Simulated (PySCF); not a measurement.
Gas-phase reaction: NH3 = N + 3 H

Energies from PySCF, thermal terms from the rigid-rotor harmonic-oscillator model, ideal gas at 1 bar. 'Table' is the NASA 1993 thermochemical table (part measured, part estimated). † marks an energy on the PBE0/def2-TZVP geometry and frequencies; other levels use their own. MP2 freezes the core. 6-31G* has spherical d functions here. Open shells (unrestricted): N (multiplicity 4), H (multiplicity 2); the rest are closed-shell singlets. MP2 isn't extrapolated to the basis-set limit.

Levels: a) MP2/def2-TZVPP†; b) PBE0/def2-TZVP; c) BLYP/def2-TZVP†; d) LDA/def2-TZVP†; e) HF/6-31G*.

Order the levels by the distance of their ΔH°(298 K) from the table for this reaction, closest first.

c (+2 kJ), b (-25 kJ), a (-44 kJ), d (+150 kJ), e (-457 kJ)

The table gives 1173 kJ. The order holds for this reaction alone, and for the 1993 entries, some of which have been revised since.
